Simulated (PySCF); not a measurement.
Gas-phase reaction: Ge₂O₂ + 3 Cl₂ ⇌ 2 GeCl₃ + 2 O

Energies from PySCF, thermal terms from the rigid-rotor harmonic-oscillator model, ideal gas at 1 bar. † marks an energy on the PBE0/def2-TZVP geometry and frequencies; other levels use their own. MP2 freezes the core. 6-31G* has spherical d functions here. Open shells (unrestricted): GeCl₃ (multiplicity 2), O (multiplicity 3); the rest are closed-shell singlets. Spin-orbit splitting is ignored; it lowers the true energy and changes the entropy of O. B3LYP is the form with VWN-RPA correlation. Ge: all electrons, no relativistic terms. Ge₂O₂, GeCl₃: computed as isolated molecules; such fragments, hydroxides, amides, oligomers or adducts are transient or little studied in the gas. MP2 isn't extrapolated to the basis-set limit.

```json
[
 {"level": "B3LYP/6-31G*", "ΔH°(298 K), kJ": "206"},
 {"level": "BLYP/def2-TZVP†", "ΔH°(298 K), kJ": "?"},
 {"level": "MP2/def2-SVP†", "ΔH°(298 K), kJ": "140"},
 {"level": "MP2/def2-TZVPP†", "ΔH°(298 K), kJ": "?"},
 {"level": "PBE/def2-SVP", "ΔH°(298 K), kJ": "?"},
 {"level": "PBE/def2-TZVP†", "ΔH°(298 K), kJ": "340"},
 {"level": "PBE0/def2-TZVP", "ΔH°(298 K), kJ": "?"},
 {"level": "LDA/def2-TZVP†", "ΔH°(298 K), kJ": "499"},
 {"level": "ωB97M-V/def2-TZVP†", "ΔH°(298 K), kJ": "272"}
]
```

### Question
Complete the blanks.

### Answer

- BLYP/def2-TZVP†, ΔH°(298 K), kJ: 349
- MP2/def2-TZVPP†, ΔH°(298 K), kJ: 263
- PBE/def2-SVP, ΔH°(298 K), kJ: 279
- PBE0/def2-TZVP, ΔH°(298 K), kJ: 221
